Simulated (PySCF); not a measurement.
Gas-phase reaction: 3 VOF3 + 3 F2 ⇌ 3 VF5 + O3

Computed with PySCF and rigid-rotor harmonic-oscillator thermochemistry at 1 bar. † marks an energy on the PBE0/def2-TZVP geometry and frequencies; other levels use their own. MP2 and CCSD(T) freeze the core. 6-31G* has spherical d functions here. All species are closed-shell singlets. B3LYP is the form with VWN-RPA correlation. MP2 isn't extrapolated to the basis-set limit; its ΔH°(298 K) is -274.0 kJ in def2-SVP and -331.6 kJ in def2-TZVPP. CCSD(T) isn't extrapolated to the basis-set limit; its ΔH°(298 K) is -376.6 kJ in def2-SVP and -486.9 kJ in def2-TZVPP. The harmonic model lacks anharmonicity and excited electronic states, which grow with temperature; levels with a mode under 35 cm⁻¹ are left out. Strong static correlation: O3. Soft modes under 120 cm⁻¹ make the harmonic entropy rough for VF5. Warning, large T1 diagnostic: O3, VF5, VOF3 (CCSD(T)/def2-TZVPP†).

| level | ΔE electronic, kJ | ΔH°(298 K), kJ | ΔS°(298 K), J/K | ΔG°(600 K), kJ |
|---|---|---|---|---|
| B3LYP/def2-TZVP† | -623 | -615 | -303 | -434 |
| CCSD(T)/def2-TZVPP† | -495 | -487 | -303 | -306 |
| HF/6-31G* | -435 | -426 | -312 | -241 |
| HF/def2-TZVP† | -476 | -467 | -303 | -287 |
| MP2/def2-TZVPP† | -340 | -332 | -303 | -151 |
| PBE0/def2-QZVP† | -655 | -647 | -303 | -466 |
| PBE0/def2-SVP† | -597 | -589 | -303 | -408 |
| r2SCAN/def2-TZVP† | -747 | -739 | -303 | -558 |
| ωB97M-V/def2-TZVP† | -589 | -581 | -303 | -401 |
ΔH° is lowest at r2SCAN/def2-TZVP† and highest at MP2/def2-TZVPP†. No reference value is set beside these.
